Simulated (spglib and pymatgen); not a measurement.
**V$_{5}$As$_{3}$ in Pnma**

Space group Pnma (No. 62); a = 9.429 Å, b = 7.522 Å, c = 6.464 Å, α = β = γ = 90.00°

```
atom  site  symmetry       x       y       z
----  ----  --------  ------  ------  ------
V       4c       .m.  0.2784  0.2500  0.3502
V       4c       .m.  0.2476  0.2500  0.8012
V       4c       .m.  0.0096  0.2500  0.5284
V       8d         1  0.0768  0.0586  0.2050
As      4c       .m.  0.0108  0.7500  0.0826
As      8d         1  0.3285  0.0153  0.0740
```

Problem. Decompose the zone-centre vibrations into irreducible representations and say which are IR or Raman active.

Solution. Point group mmm, 32 atoms in the primitive cell, 96 modes. Γ = 14Ag + 10B1g + 14B2g + 10B3g + 10Au + 14B1u + 10B2u + 14B3u. Acoustic: B1u + B2u + B3u. IR active: 13B1u + 9B2u + 13B3u. Raman active: 14Ag + 10B1g + 14B2g + 10B3g. Silent: 10Au. (Labels as in phonopy's character tables, standard setting.)

Coordinates from mp-505541 of the Materials Project (computed, not measured). Worked out with spglib and pymatgen to 0.01 Å.
